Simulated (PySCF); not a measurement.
Gas-phase reaction: 2 BH2Cl + 4 ClF = 2 BF2 + 3 Cl2 + 2 H2

Computed with PySCF and rigid-rotor harmonic-oscillator thermochemistry at 1 bar. † marks an energy on the PBE0/def2-TZVP geometry and frequencies; other levels use their own. MP2 freezes the core. 6-31G* has spherical d functions here. Open shells (unrestricted): BF2 (multiplicity 2); the rest are closed-shell singlets. BH2Cl: computed as isolated molecules; such fragments, hydroxides, amides, oligomers or adducts are transient or little studied in the gas. MP2 isn't extrapolated to the basis-set limit.

MP2/def2-TZVPP† gives ΔH°(298 K) = -650 kJ.

Question: What do MP2/def2-SVP†, PBE/def2-TZVP†, HF/6-31G* give?

Answer: MP2/def2-SVP†: -646 kJ; PBE/def2-TZVP†: -594 kJ; HF/6-31G*: -652 kJ. For scale, ΔH°(298 K) is -650 kJ at this level, -585 kJ at ωB97M-V/def2-TZVP†, and runs from -728 to -193 kJ over the 20 levels computed.
